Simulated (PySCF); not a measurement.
CF3I. Atoms are numbered in the order given.

```xyz
5

F     -1.0783    -0.6225    -1.6548
C      0.0000     0.0000    -1.2011
F      1.0783    -0.6225    -1.6548
F      0.0000     1.2451    -1.6548
I      0.0000     0.0000     0.9790
```
Charge 0, spin multiplicity 1.

Geometry optimised at r2SCAN-D4/def2-SVP. The def2 effective core potentials stand for the cores of I; spin–orbit coupling is left out.

Calculation: PBE/def2-TZVP (PySCF).

The molecule is in vacuum.

Computed frontier levels, gap, dipole moment and polarisability:
```json
{
  "highest_occupied_level": "-6.97 eV",
  "lowest_empty_level": "-2.83 eV",
  "orbital_gap": "4.15 eV",
  "dipole_moment": "0.43 D",
  "quadrupole, principal values (traceless, Buckingham form, about the centre of nuclear charge)": "-1.54, -1.54, 3.08 D·Å",
  "mean_static_polarisability": "46.0 bohr³ (6.81 Å³)",
  "polarisability_principal_values": "38.6, 38.6, 60.6 bohr³"
}
```
